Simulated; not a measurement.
# Stack of 1T-SnS2 under 1T-SnSSe, shifted by a third of the diagonal in a perpendicular field

What dipole does a perpendicular field induce in the stack of 1T-SnS2 under 1T-SnSSe, shifted by a third of the diagonal, and does the gap follow? A positive field points along +c.

Program: an electronic-structure code. Level of theory: plane-wave DFT, PBE-D3(BJ), built-in PAW. Results are calculated unless marked as measured.

Report form: the programs' logs are mostly left out.

## 1. Set-up

The cell holds 6 atoms: 3 S, 2 Sn and 1 Se. Its edges and angles: a = 3.743 Å, b = 3.743 Å, c = 44.813 Å, α = 90.0°, β = 90.0°, γ = 120.0°. Regions: layer 1: 1T-SnS2, 3 atoms (2 S and 1 Sn); layer 2: 1T-SnSSe, 3 atoms (1 Se, 1 Sn and 1 S). Vacuum lies along c.

Coordinates:

```cif
data_structure
_symmetry_space_group_name_H-M 'P 1'
_symmetry_Int_Tables_number 1
_cell_length_a 3.7425
_cell_length_b 3.7425
_cell_length_c 44.8130
_cell_angle_alpha 90.000
_cell_angle_beta 90.000
_cell_angle_gamma 120.000
_cell_volume 543.57
loop_
_atom_site_label
_atom_site_type_symbol
_atom_site_fract_x
_atom_site_fract_y
_atom_site_fract_z
_atom_site_occupancy
S1 S 0.66667 0.33333 0.42287 1
Sn2 Sn 0.00000 0.00000 0.44312 1
S3 S 0.33333 0.66667 0.46337 1
Se4 Se 0.00000 0.00000 0.53143 1
Sn5 Sn 0.33333 0.66667 0.55717 1
S6 S 0.66667 0.33333 0.57713 1
```

## 2. Relaxing the slab

The starting cell is a guess, so the in-plane lattice and the atoms are relaxed first, with the slab cut off from its images along the normal.

Contents of input.yaml:

```yaml
crystal:
  lattice:
    - [3.7425, 0.0, 0.0]
    - [-1.87125, 3.2411000737, 0.0]
    - [0.0, 0.0, 44.8130378643]
  atoms:
    - { symbol: S, position: [0.6666666667, 0.3333333333, 0.4228680068] }
    - { symbol: Sn, position: [0.0, 0.0, 0.4431206713] }
    - { symbol: S, position: [0.3333333333, 0.6666666667, 0.4633733358] }
    - { symbol: Se, position: [0.0, 0.0, 0.5314338857] }
    - { symbol: Sn, position: [0.3333333333, 0.6666666667, 0.5571729091] }
    - { symbol: S, position: [0.6666666667, 0.3333333333, 0.5771319932] }
  periodic: [true, true, false]
kpoints:
  mp_grid: { grid: [12, 12, 1] }
hamiltonian:
  xc: pbe
  dispersion: d3bj
scf:
  occupations: { method: fermi_dirac, width: 0.05 }
  convergence: { dr2_threshold: 1.0e-09 }
relax:
  f_tol: 0.004
  max_steps: 90
  cell: {}
output:
  write_potential: true
  write_density: true
  volumetric_format: npy
```

The run is started by

```sh
$ dft run input.yaml --threads 2 --pin off --max-ram 3072MiB --backend cpu --events-out ev --progress --plain --runs-dir out
```

It took 7.4 min on 2 threads of Arm Neoverse N1, shared host; peak memory 0.85 GiB; 15 min of CPU time.

The steps of the relaxation:

```
step  energy less that of the first step (eV)  largest force component (eV/Å)  volume (Å³)
   1                                   0.0000                          5.6752       543.57
   2                                  -3.7181                          3.4411       559.37
   3                                  -5.2553                          1.7018       560.17
   4                                  -5.7192                          0.6412       556.96
   5                                  -5.9161                          0.2545       550.72
   6                                  -5.9996                          0.2175       537.72
   7                                  -6.0175                          0.1947       536.76
   8                                  -6.0211                          0.0107       533.36
   9                                  -6.0211                          0.0015       533.52
 10*                                  -6.0205                          0.0016       533.52
```

Relaxation steps marked * repeat the geometry before them on a plane-wave basis chosen anew for their cell, so energy and pressure can jump there.

The run keeps the 6 symmetry operations that it works with, so distortions that break them were not tested.

```csv
cell as run,before,after,change
a (Å),3.743,3.708,-0.9 %
b (Å),3.743,3.708,-0.9 %
```

The atoms that moved most (Å, along periodic axes as changes of fractional coordinates times the final cell, across vacuum about the mean position):

```
atom     dx     dy      dz  length
  S1  0.000  0.000  -1.082   1.082
  S6  0.000  0.000   1.067   1.067
 Sn2  0.000  0.000  -0.522   0.522
 Sn5  0.000  0.000   0.488   0.488
  S3  0.000  0.000   0.037   0.037
 Se4  0.000  0.000   0.012   0.012
```

Final coordinates:

```cif
data_structure
_symmetry_space_group_name_H-M 'P 1'
_symmetry_Int_Tables_number 1
_cell_length_a 3.7077
_cell_length_b 3.7077
_cell_length_c 44.8130
_cell_angle_alpha 90.000
_cell_angle_beta 90.000
_cell_angle_gamma 120.000
_cell_volume 533.52
loop_
_atom_site_label
_atom_site_type_symbol
_atom_site_fract_x
_atom_site_fract_y
_atom_site_fract_z
_atom_site_occupancy
S1 S 0.66667 0.33333 0.39873 1
Sn2 Sn 0.00000 0.00000 0.43147 1
S3 S 0.33333 0.66667 0.46420 1
Se4 Se 0.00000 0.00000 0.53169 1
Sn5 Sn 0.33333 0.66667 0.56806 1
S6 S 0.66667 0.33333 0.60095 1
```

This step gave:

| Item | Value |
| --- | --- |
| energy at zero smearing | -20227.4813 eV |

The lattice constant a goes from 3.743 to 3.708 Å.

## 3. Single point, field 0, start network

A sawtooth potential applies the field, turning back in the middle of the vacuum. With the dipole correction the typed value is the field outside the slab. The induced dipole is small, so the SCF threshold is tight.

The cell differs from the one that the last finished run ended in (c 44.813 → 27.062 Å).

Contents of input.yaml:

```yaml
crystal:
  lattice:
    - [3.7077114888, 0.0, 0.0]
    - [-1.8538557444, 3.2109723392, 0.0]
    - [0.0, 0.0, 27.0619938293]
  atoms:
    - { symbol: S, position: [0.6666666667, 0.3333333333, 0.3325697307] }
    - { symbol: Sn, position: [0.0, 0.0, 0.3867854586] }
    - { symbol: S, position: [0.3333333333, 0.6666666667, 0.4409734215] }
    - { symbol: Se, position: [0.0, 0.0, 0.5527445786] }
    - { symbol: Sn, position: [0.3333333333, 0.6666666667, 0.6129608222] }
    - { symbol: S, position: [0.6666666667, 0.3333333333, 0.6674302693] }
kpoints:
  mp_grid: { grid: [12, 12, 1] }
  band_path:
    path: [[0, 0, 0], [0.5, 0, 0], [0.33333333, 0.33333333, 0], [0, 0, 0]]
    npoints: 16
hamiltonian:
  xc: pbe
  dispersion: d3bj
scf:
  occupations: { method: fermi_dirac, width: 0.02585 }
  convergence: { dr2_threshold: 1.0e-10 }
efield:
  axis: 3
  dipole_correction: true
  ramp_position: 0.97
  ramp_width: 0.06
  amplitude: 0
output:
  dos: { projected: true, e_range: [-6, 5] }
  write_potential: true
  write_density: true
  volumetric_format: npy
  elf: true
```

Run time: 54 s. Hardware: 2 threads; peak memory 0.72 GiB.

Numbers from this step:

```yaml
dipole_along_the_normal: -0.01872 e·Å
gap_along_the_path: 0.5482 eV
smallest_direct_gap_along_the_path: 1.040 eV
step_between_the_vacuum_levels: 0.2845 eV
ionisation_energy_upper_face: 6.231 eV
electron_affinity_upper_face: 5.683 eV
ionisation_energy_lower_face: 5.947 eV
gap_the_smaller_of_path_and_mesh: 0.5482 eV
```

Running mean over a fixed 2.7 Å (it still follows the layers) of the planar mean; the ramp of the sawtooth is left out. The electron's electrostatic potential energy less the Fermi level by z:

```csv
z (Å),electron's electrostatic potential energy less the Fermi level (eV)
3.5,5.67
4.0,5.67
4.5,5.67
5.0,5.66
5.5,5.66
6.0,5.64
6.5,5.54
7.0,5.06
7.5,3.56
8.0,1.50
8.5,-0.578
9.0,-2.25
9.5,-3.47
10.0,-4.32
10.5,-4.50
11.0,-4.28
11.5,-3.34
12.0,-2.14
12.5,-0.538
13.0,0.884
13.5,1.54
14.0,1.32
14.5,-0.0837
15.0,-1.65
15.5,-2.62
16.0,-3.21
16.5,-3.73
17.0,-3.92
17.5,-3.28
18.0,-2.10
18.5,-0.506
19.0,1.54
19.5,3.61
20.0,5.23
20.5,5.80
21.0,5.92
21.5,5.94
22.0,5.95
22.5,5.95
23.0,5.95
23.5,5.95
```

The density of states has structure finer than the step of the table below, so its rows give means over 0.2 eV, whole bins alone (the curve runs from -6 to 2.24 eV). Peaks (eV: height): -3.24: 8.47, -1.78: 20.2, -1.62: 9.61, -1.48: 12.3, -1.26: 6.53, -1.07: 12.6, 1.42: 6.84.

Density of states against energy, zero at the Fermi level of the run, which the smearing sets inside the gap; means over each step:

energy (eV), density of states (states/eV a cell) and a bar:
```
     -5.8        0.9 ####
     -5.6        0.0 
     -5.4        0.4 #
     -5.2        1.6 ######
     -5.0        2.6 ##########
     -4.8        3.0 ############
     -4.6        3.3 #############
     -4.4        2.4 #########
     -4.2        2.4 #########
     -4.0        3.1 ############
     -3.8        3.2 #############
     -3.6        3.9 ###############
     -3.4        4.6 ##################
     -3.2        5.3 #####################
     -3.0        4.1 ################
     -2.8        5.3 #####################
     -2.6        3.5 ##############
     -2.4        2.8 ###########
     -2.2        3.5 ##############
     -2.0        5.0 ###################
     -1.8        6.9 ###########################
     -1.6        7.7 ##############################
     -1.4        7.1 ############################
     -1.2        4.4 #################
     -1.0        6.3 #########################
     -0.8        4.3 #################
     -0.6        1.8 #######
     -0.4        1.1 ####
     -0.2        0.2 #
      0.0        0.0 
      0.2        0.0 
      0.4        0.5 ##
      0.6        0.8 ###
      0.8        1.2 #####
      1.0        1.9 #######
      1.2        2.5 ##########
      1.4        4.1 ################
      1.6        3.7 ###############
      1.8        2.4 #########
      2.0        1.6 ######
```

Projected DOS per atom over height of the atomic layer and energy from the Fermi level. Layers: S Sn S Se Sn S from below.

Ten even steps from '0' (0.00 states/eV) to '9' (2.54 states/eV), each cell a mean:
```
000121
111222
232111
111010
000000
000000
000000
000401
102906
505505
908305
505103
202213
212325
414223
323212
212112
111111
112222
222000
000000
000000
```
Columns: height of the atomic layer (Å) from 9 to 18.1 (not evenly spaced); rows upwards: energy from the Fermi level (eV) from -5.96 to 2.23.

Electronic bands along the path, in eV, zero at the Fermi level of the run, which the smearing sets inside the gap:

```csv
point,band 28,band 29,band 30,band 31,band 32,band 33,band 34,band 35
Γ,-1.22,-1.22,-0.28,-0.28,1.04,1.86,2.58,3.15
halfway,-1.83,-1.27,-1.05,-0.51,1.33,1.72,3.65,4.16
M,-1.79,-1.45,-1.06,-0.77,0.27,0.75,3.55,3.88
halfway,-1.90,-1.72,-1.34,-1.08,1.05,1.50,4.51,4.70
K,-1.79,-1.78,-1.41,-1.34,1.54,1.69,4.55,5.04
halfway,-1.94,-1.62,-1.24,-0.80,1.60,2.06,4.30,4.65
Γ,-1.22,-1.22,-0.28,-0.28,1.04,1.86,2.58,3.15
```

Valence density in the ca plane at fractional y = 0.000, with atoms of Sn and Se within 0.2 Å of it. It is the smooth field of the valence electrons, not physical close to the nuclei.

Ten steps, logarithmic in the rise over the least value, from '0' (0 e/Å³) to '9' (32 e/Å³), each cell a mean:
```
00000000000000000000013676310000012688421000
00000000000000000000012343210000001344211000
00000000000000000000111121111000001122111000
00000000000000000001111101111100000001111111
00000000000000000001111000111100000000011111
00000000000000000001111000111100000000011111
00000000000000000000111111111000000111111111
00000000000000000000011232110000001232211000
00000000000000000000013565310000012476311000
00000000000000000000014787410000013799421000
```
Columns run along c (16.0 Å, from fractional 0.06 to 0.66 of the cell), rows up along a (3.7 Å). Atoms in or near the plane, at fractional coordinates: Sn at (0.39, 0.00), Se at (0.55, 0.00).

ELF in the ca plane at fractional y = 0.000, with atoms of Sn and Se within 0.2 Å of it. It is the smooth field of the valence electrons, not physical close to the nuclei.

Values, 6 rows by 16 columns, each cell a mean:
```
0.00 0.00 0.02 0.13 0.20 0.12 0.21 0.04 0.63 0.61 0.66 0.19 0.06 0.04 0.01 0.00
0.00 0.02 0.20 0.46 0.35 0.26 0.47 0.24 0.33 0.72 0.59 0.24 0.41 0.38 0.10 0.01
0.00 0.07 0.48 0.72 0.46 0.25 0.68 0.54 0.06 0.20 0.26 0.27 0.70 0.70 0.27 0.02
0.00 0.05 0.42 0.68 0.45 0.26 0.65 0.47 0.11 0.37 0.35 0.26 0.65 0.64 0.23 0.01
0.00 0.01 0.11 0.33 0.29 0.24 0.35 0.14 0.45 0.77 0.66 0.22 0.26 0.23 0.05 0.00
0.00 0.00 0.01 0.10 0.17 0.07 0.19 0.04 0.68 0.49 0.62 0.19 0.03 0.02 0.00 0.00
```
Columns run along c (16.0 Å, from fractional 0.20 to 0.79 of the cell), rows up along a (3.7 Å). Atoms in or near the plane, at fractional coordinates: Sn at (0.39, 0.00), Se at (0.55, 0.00).

Electrostatic potential energy in the ca plane at fractional y = 0.000, with atoms of Sn and Se within 0.2 Å of it. With pseudopotentials it is smooth inside the atoms' cores, unlike the true potential.

Ten even steps from '0' (-18 eV) to '9' (6 eV), each cell a mean:
```
99999999987219970478999711430478889999999999
99999999987501301688999840001678888999999999
99999999988752235788999986446776778889999999
99999999877777677778899998887654577789999999
99999999876788887767899999987643466678999999
99999999877777777777899999887644566778999999
99999999887765456778999987667766677889999999
99999999988620004788999863114677788899999999
99999999987306740578999720210578889999999999
99999999987239990478999702540378889999999999
```
Columns run along c (16.0 Å, from fractional 0.20 to 0.79 of the cell; values clipped at the 3rd and 97th percentile), rows up along a (3.7 Å). Atoms in or near the plane, at fractional coordinates: Sn at (0.39, 0.00), Se at (0.55, 0.00).

The gap is 0.55 eV, with the valence edge 6.23 eV and the conduction edge 5.68 eV under the upper vacuum level.

## 4. Atoms held, field 0.1 V/Å

Changes to input.yaml since step 3:

```diff
@@ -26,7 +26,6 @@
   dipole_correction: true
-  ramp_position: 0.97
-  ramp_width: 0.06
-  amplitude: 0
+  ramp_position: 0.9538
+  ramp_width: 0.0924
+  amplitude: 0.1
 output:
-  dos: { projected: true, e_range: [-6, 5] }
   write_potential: true
@@ -34,2 +33 @@
   volumetric_format: npy
-  elf: true
```

Elapsed: 57 s, on 2 threads; peak memory 0.64 GiB; 1.9 min of CPU time.

The dipole is 0.0465 e·Å, 0.0652 e·Å from its value without field, and the gap 0.481 eV.

## 5. Single point, field -0.1 V/Å

Changes to input.yaml since step 4:

```diff
@@ -28,3 +28,3 @@
   ramp_width: 0.0924
-  amplitude: 0.1
+  amplitude: -0.1
 output:
```

Elapsed: 54 s, on 2 threads; peak memory 0.64 GiB.

The dipole is -0.0839 e·Å, -0.0652 e·Å from its value without field, and the gap 0.608 eV.

## 6. Response, atoms held

This step: plane-wave DFT, PBE-D3(BJ), built-in PAW; response to a field along the normal, atoms held.

The dipoles give the slope, and the difference of two potentials shows where the field is screened.

Numbers from this step:

| Item | Value |
| --- | --- |
| equivalent conductor thickness p/(ε₀AE) | 9.906 Å |
| distance between the outer atoms | 9.062 Å |

Table of dipole of the cell by applied field:

| applied field (V/Å) | dipole of the cell (e·Å) |
| --- | --- |
| -0.1000 | -0.0839 |
| 0.0000 | -0.0187 |
| 0.1000 | 0.0465 |

Local field over the applied field, running mean. From the potentials at -0.1 and 0.1 V/Å; running mean over 2.8 Å. Local field over applied field against z:

z (Å), local field over applied field and a bar:
```
      4.5      0.999 ##############################
      5.0      0.997 ##############################
      5.5      0.990 ##############################
      6.0      0.970 #############################
      6.5      0.920 ###########################
      7.0      0.819 ########################
      7.5      0.676 ####################
      8.0      0.514 ###############
      8.5      0.352 ##########
      9.0      0.218 #####
      9.5      0.126 ##
     10.0      0.075 #
     10.5      0.058 
     11.0      0.074 #
     11.5      0.117 ##
     12.0      0.176 ####
     12.5      0.239 ######
     13.0      0.282 #######
     13.5      0.290 ########
     14.0      0.262 #######
     14.5      0.198 #####
     15.0      0.129 ###
     15.5      0.080 #
     16.0      0.055 
     16.5      0.048 
     17.0      0.068 #
     17.5      0.116 ##
     18.0      0.202 #####
     18.5      0.331 #########
     19.0      0.492 ##############
     19.5      0.656 ###################
     20.0      0.803 ########################
     20.5      0.910 ###########################
     21.0      0.966 #############################
     21.5      0.988 ##############################
     22.0      0.996 ##############################
     22.5      0.999 ##############################
```

The induced electron density oscillates, so the rows of the table below give means over windows of 3.1 Å about each position, cut where the curve ends. Its maxima inside the range that stand out by 2 % of the span (Å: e/Å³ per V/Å): 8.0: 0.00352, 11.0: 9.6e-4, 14.1: 0.00225, 17.2: 9.1e-4. Its minima: 9.9: -9.0e-4, 12.7: -0.00218, 16.1: -0.00112, 19.0: -0.00354.

Electrons, planar mean, per unit field. Induced electron density against z; means over each step:

```csv
z (Å),induced electron density (e/Å³ per V/Å)
5.64,2.0e-4
8.74,0.00139
11.84,-6.5e-4
14.94,6.4e-4
18.04,-0.00123
21.14,-3.6e-4
```

The smaller of the gaps on the path and on the k-mesh, counted as 0 under 0.03 eV. The gap by applied field:

| applied field (V/Å) | gap (eV) |
| --- | --- |
| -0.1000 | 0.608 |
| 0.0000 | 0.548 |
| 0.1000 | 0.481 |

By hand: between -0.1 and 0.1 V/Å the dipole changes by 0.1304 e·Å, a slope of 0.6518 e·Å²/V. A perfect conductor of thickness t has p = ε₀AEt, so t = 180.95 × 0.6518 / 11.905 = 9.91 Å (e/ε₀ = 180.95 V·Å, A in Å²).

The induced dipole is that of a conductor 9.91 Å thick.

## 7. Summary of results

| Quantity | Value |
| --- | --- |
| gap without field | 0.548 eV |
| ionisation energy, upper face | 6.23 eV |
| electron affinity, upper face | 5.68 eV |
| step between the vacuum levels | 0.285 eV |
| equivalent conductor thickness, atoms held | 9.91 Å |

In words: The induced dipole equals that of a perfect conductor 9.91 Å thick, while the outer atoms lie 9.06 Å apart; an out-of-plane ε follows only once a thickness t is chosen, by 1 − 1/ε = 9.91 Å / t. The two faces differ: the vacuum level above lies 0.28 eV higher than the one below. The gap goes from 0.55 eV to 0.61 eV at -0.1 V/Å. With the field reversed the gap is 0.48 eV at 0.1 V/Å. Semilocal functionals give gaps that are too small, and excitons are not included. Spin-orbit coupling is left out, which matters for the bands of elements this heavy.

[Logs are printed without paths, hosts, clocks, repeated set-up lines and the standing remarks that a program may print on its own settings, such as how far it seeks lower states.]

[Hosts, paths, dates, database ids (printed as entryN), source tags and the programs' standing remarks are cut or masked in the printed files.]

[Maps of the electrostatic potential energy from the program leave out the sawtooth potential of an applied field or a dipole correction, so their vacuum need not be flat; planar profiles and work functions include it.]

[The density of states shown here was stored with 400 of the rows of the run's finer table, so its peaks can read low, often by over a quarter, or be missed, and its means over a window can be off by a tenth or more.]
